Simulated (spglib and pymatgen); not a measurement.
Ca2MnWO6: monoclinic, a = 5.5204 Å, b = 5.7384 Å, c = 9.6310 Å, α = 90.00°, β = 124.67°, γ = 90.00°.

### Question
Compute d for (211) and (1 -1 3) and their interplanar angle.

### Answer
d(211) = 1.815 Å, d(1 -1 3) = 1.776 Å, angle between normals 43.5°; both lie in the zone [4 -5 -3].

### Question
Give the spacings of the planes (-1 0 2) and (123) and the angle between them.

### Answer
d(-1 0 2) = 4.518 Å, d(123) = 1.565 Å, angle between normals 77.2°; both lie in the zone [-4 5 -2].

### Question
Compute d for (-1 1 0) and (1 -1 3) and their interplanar angle.

### Answer
d(-1 1 0) = 3.561 Å, d(1 -1 3) = 1.776 Å, angle between normals 143.0°; both lie in the zone [110].

Structure: Materials Project mp-19108, relaxed with DFT. By spglib and pymatgen, symprec 0.01 Å.
